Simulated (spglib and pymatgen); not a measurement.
**Co$_{7}$Mo$_{6}$ structure problem**

A powder of Co₇Mo₆ is trigonal.

Simulated powder pattern, Cu Kα1, λ = 1.54056 Å (kinematic, ideal powder, no thermal factors, no anomalous dispersion; the 18 strongest lines at most, above 1 %, up to 2θ = 90°):

```csv
2θ (°),I/Imax (%)
37.85,87
41.60,68
42.45,21
43.61,100
44.14,41
44.80,57
46.34,23
47.63,38
50.05,15
50.93,17
68.36,15
70.91,27
72.35,21
73.21,25
75.32,10
78.47,17
78.85,10
80.89,33
```

Question: What lattice and cell parameters give these lines?

Answer: Centring R, a = b = 4.7497 Å, c = 25.5319 Å, α = β = 90.00°, γ = 120.00°. Lines: 37.85° (1 1 -2 0), 41.60° (1 0 -1 10), 42.45° (0 0 0 12), 43.61° (1 1 -2 6), 44.14° (0 2 -2 1), 44.80° (0 1 -1 11), 46.34° (0 2 -2 4), 47.63° (2 0 -2 5), 50.05° (1 1 -2 9), 50.93° (0 2 -2 7), 68.36° (3 0 -3 0), 70.91° (2 1 -3 10), 72.35° (0 3 -3 6)+(3 0 -3 6), 73.21° (1 2 -3 11), 75.32° (0 2 -2 16), 78.47° (1 1 -2 18), 78.85° (2 0 -2 17), 80.89° (2 2 -4 0). The structure behind the pattern has space group R-3m, hexagonal axes (No. 166); the lines alone need not fix it.

Coordinates from mp-567747 of the Materials Project (computed, not measured). Worked out with spglib and pymatgen to 0.01 Å.
